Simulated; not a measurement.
The pair A = PH3 (SMILES P) (first 4 atoms), B = CH3NO (SMILES NC=O); geometry from B3LYP-D3(BJ)/def2-TZVP.
(charge 0, multiplicity 1):
| atom | x (Å) | y (Å) | z (Å) |
|---|---|---|---|
| P | 0.1640 | 0.5654 | -0.2626 |
| H | 1.4398 | 0.9258 | -0.7595 |
| H | 0.1494 | -0.6993 | -0.8989 |
| H | -0.5472 | 1.2184 | -1.2984 |
| N | -0.5125 | 0.6899 | 3.3746 |
| C | 0.2585 | -0.1715 | 4.0774 |
| O | 0.2219 | -0.3264 | 5.2784 |
| H | -1.1821 | 1.2609 | 3.8645 |
| H | -0.4278 | 0.7636 | 2.3723 |
| H | 0.9493 | -0.7390 | 3.4261 |

Cores are frozen in the correlated methods. MP2 and its Hartree–Fock in aug-cc-pV(T+d)Z are density fitted.

Programs: an electronic-structure code (Gaussian basis) for Hartree–Fock, density functionals and correlated methods. Values without a source in brackets are computed.

The counterpoise-corrected interaction energy is E(AB) − E(A in the pair's basis) − E(B in the pair's basis). Total energies (hartree):

```
level                              AB  A in the pair's basis  B in the pair's basis
-----------------------  ------------  ---------------------  ---------------------
HF/aug-cc-pV(D+d)Z       -511.4433529           -342.4778204           -168.9638165
MP2/aug-cc-pV(D+d)Z      -512.0983328           -342.6204896           -169.4740158
HF/aug-cc-pV(T+d)Z       -511.4973414           -342.4907135           -169.0048416
MP2/aug-cc-pV(T+d)Z      -512.2890743           -342.6639933           -169.6207110
CCSD(T)/aug-cc-pV(D+d)Z  -512.1682110           -342.6552498           -169.5093948
```

Work out the counterpoise-corrected interaction energy at the basis-set limit: extrapolate the MP2 correlation part as X⁻³, take Hartree–Fock from the larger set, and add the CCSD(T) − MP2 difference of aug-cc-pV(D+d)Z.


1. Differences (1 hartree = 627.509 kcal/mol): HF/aug-cc-pV(D+d)Z -1.077; MP2/aug-cc-pV(D+d)Z -2.402; HF/aug-cc-pV(T+d)Z -1.121; MP2/aug-cc-pV(T+d)Z -2.742; CCSD(T)/aug-cc-pV(D+d)Z -2.238.
2. Correlation parts, MP2 less HF: -1.325 in aug-cc-pV(D+d)Z (X = 2), -1.621 in aug-cc-pV(T+d)Z (X = 3).
3. Limit (3³·(-1.621) − 2³·(-1.325))/(3³ − 2³) = -1.746; with HF/aug-cc-pV(T+d)Z it gives -2.867.
4. CCSD(T) less MP2 in aug-cc-pV(D+d)Z: 0.164.
Result: -2.70 kcal/mol, against -2.40 at MP2/aug-cc-pV(D+d)Z. It is an estimate of this method's limit, not of the exact value.

The program is a first-principles code.
